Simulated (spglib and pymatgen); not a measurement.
```yaml
crystal:
  lattice:
    - [6.04912, 0.00000, 0.00000]
    - [0.00000, 3.55008, 0.00000]
    - [0.00000, 0.00000, 6.88166]
  atoms:
    - { symbol: Ti, position: [0.02565, 0.25000, 0.82496] }
    - { symbol: Ti, position: [0.97435, 0.75000, 0.17504] }
    - { symbol: Ti, position: [0.47435, 0.75000, 0.32496] }
    - { symbol: Ti, position: [0.52565, 0.25000, 0.67504] }
    - { symbol: Ni, position: [0.14665, 0.25000, 0.43649] }
    - { symbol: Ni, position: [0.85335, 0.75000, 0.56351] }
    - { symbol: Ni, position: [0.35335, 0.75000, 0.93649] }
    - { symbol: Ni, position: [0.64665, 0.25000, 0.06351] }
    - { symbol: P, position: [0.77003, 0.25000, 0.37719] }
    - { symbol: P, position: [0.22997, 0.75000, 0.62281] }
    - { symbol: P, position: [0.72997, 0.75000, 0.87719] }
    - { symbol: P, position: [0.27003, 0.25000, 0.12281] }
```

Question: Convert this structure to an XYZ file.

Answer: 
```xyz
12
Lattice="6.0491 0.0000 0.0000 0.0000 3.5501 0.0000 0.0000 0.0000 6.8817" Properties=species:S:1:pos:R:3 pbc="T T T"
Ti     0.1552     0.8875     5.6771
Ti     5.8940     2.6626     1.2046
Ti     2.8694     2.6626     2.2363
Ti     3.1797     0.8875     4.6454
Ni     0.8871     0.8875     3.0038
Ni     5.1620     2.6626     3.8779
Ni     2.1375     2.6626     6.4446
Ni     3.9117     0.8875     0.4371
P      4.6580     0.8875     2.5957
P      1.3911     2.6626     4.2860
P      4.4157     2.6626     6.0365
P      1.6334     0.8875     0.8451
```

Structure: Materials Project mp-1102188, relaxed with DFT. Worked out with spglib and pymatgen to 0.01 Å.
